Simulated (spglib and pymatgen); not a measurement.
Space group Pnma (No. 62); a = 5.2731 Å, b = 5.2524 Å, c = 16.5106 Å, α = β = γ = 90.00°

```json
[
 {"atom": "Tm", "site": "4c", "symmetry": ".m.", "x": "0.0159", "y": "0.7500", "z": "0.1384"},
 {"atom": "Tm", "site": "4c", "symmetry": ".m.", "x": "0.0134", "y": "0.2500", "z": "0.3538"},
 {"atom": "P", "site": "8d", "symmetry": "1", "x": "0.2908", "y": "0.0367", "z": "0.0027"},
 {"atom": "S", "site": "4c", "symmetry": ".m.", "x": "0.0145", "y": "0.7500", "z": "0.3110"},
 {"atom": "S", "site": "4c", "symmetry": ".m.", "x": "0.0100", "y": "0.2500", "z": "0.1847"}
]
```

Q: Which lines does a powder of this crystal give with Ag Kα radiation (λ = 0.560885 Å)?

A: Simulated powder pattern, Ag Kα, λ = 0.560885 Å (kinematic, ideal powder, no thermal factors, no anomalous dispersion; the 30 strongest lines at most, above 1 %, up to 2θ = 30°):

```csv
2θ (°),d (Å),I/Imax (%),hkl
3.89,8.255,6.9,(002)
7.79,4.128,29,(004)
9.48,3.393,100,(112)
11.70,2.752,19,(006)
12.21,2.637,21,(200)
12.26,2.626,21,(020)
12.82,2.512,8.8,(202)
12.87,2.503,9.1,(022)
14.50,2.222,28,(204)
14.54,2.216,29,(024)
14.56,2.213,43,(116)
16.94,1.904,5.6,(206)
16.98,1.900,5.7,(026)
17.34,1.861,27,(220)
17.88,1.805,16,(118)
19.03,1.696,14,(224)
19.77,1.634,15,(312)
19.83,1.629,16,(132)
20.97,1.541,15,(226)+(134)
21.42,1.509,5.9,(1 1 10)
22.69,1.426,11,(316)
22.74,1.422,12,(136)
23.15,1.398,5.6,(0 2 10)
24.98,1.297,5.9,(318)+(042)
25.03,1.294,6.0,(138)
25.10,1.291,13,(1 1 12)+(326)
26.43,1.227,6.3,(332)
27.61,1.175,5.5,(240)+(421)
28.66,1.133,6.1,(424)
28.73,1.130,6.8,(244)
```

Coordinates from mp-1192180 of the Materials Project (computed, not measured). By spglib and pymatgen, symprec 0.01 Å.
